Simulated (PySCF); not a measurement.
Gas-phase reaction: borazine + 3 H2BNH2 → 6 BH3 + 3 N2

Method: PySCF energies plus ideal-gas RRHO corrections (1 bar). † marks an energy on the PBE0/def2-TZVP geometry and frequencies; other levels use their own. MP2 and CCSD(T) freeze the core. All species are closed-shell singlets. H2BNH2: computed as isolated molecules; such fragments, hydroxides, amides, oligomers or adducts are transient or little studied in the gas. MP2 isn't extrapolated to the basis-set limit. CCSD(T) isn't extrapolated to the basis-set limit.

CCSD(T)/def2-SVP† gives ΔH°(298 K) = 1301 kJ.

Q: What do PBE0/def2-TZVP, MP2/def2-SVP†, PBE0/def2-SVP† give?

A: PBE0/def2-TZVP: 1473 kJ; MP2/def2-SVP†: 1336 kJ; PBE0/def2-SVP†: 1574 kJ. For scale, ΔH°(298 K) is 1301 kJ at this level, 1384 kJ at ωB97M-V/def2-TZVP†, and runs from 1040 to 1850 kJ over the 18 levels computed.
